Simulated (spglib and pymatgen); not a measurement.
Input:

```
CELL_PARAMETERS angstrom
      7.50992    -2.27162     0.00000
      7.50992     2.27162     0.00000
     -1.17826     0.00000     7.99628
ATOMIC_POSITIONS crystal
  In 0.56281 0.56281 0.18737
  In 0.81090 0.81090 0.93718
  Ag 0.30873 0.30873 0.44742
  Te 0.00566 0.00566 0.98052
  Te 0.24215 0.24215 0.75188
  Te 0.75246 0.75246 0.25801
  I  0.50478 0.50478 0.50013
```

Problem. Find the space group, the conventional cell and the occupied Wyckoff positions.

Solution. Monoclinic, point group m, Pearson symbol mS14; the primitive cell holds 7 atoms. Sites, in one of the equivalent choices of origin:

Space group Cm (No. 8); a = 15.020 Å, b = 4.543 Å, c = 8.083 Å, α = 90.00°, β = 98.38°, γ = 90.00°

| atom | site | symmetry | x | y | z |
|---|---|---|---|---|---|
| In | 2a | m | 0.4372 | 0.0000 | 0.8126 |
| In | 2a | m | 0.1891 | 0.0000 | 0.0628 |
| Ag | 2a | m | 0.1913 | 0.5000 | 0.5526 |
| Te | 2a | m | 0.4943 | 0.5000 | 0.0195 |
| Te | 2a | m | 0.2578 | 0.5000 | 0.2481 |
| Te | 2a | m | 0.2475 | 0.0000 | 0.7420 |
| I | 2a | m | 0.4952 | 0.0000 | 0.4999 |

Coordinates from mp-1223909 of the Materials Project (computed, not measured). (spglib and pymatgen; tolerance 0.01 Å.)
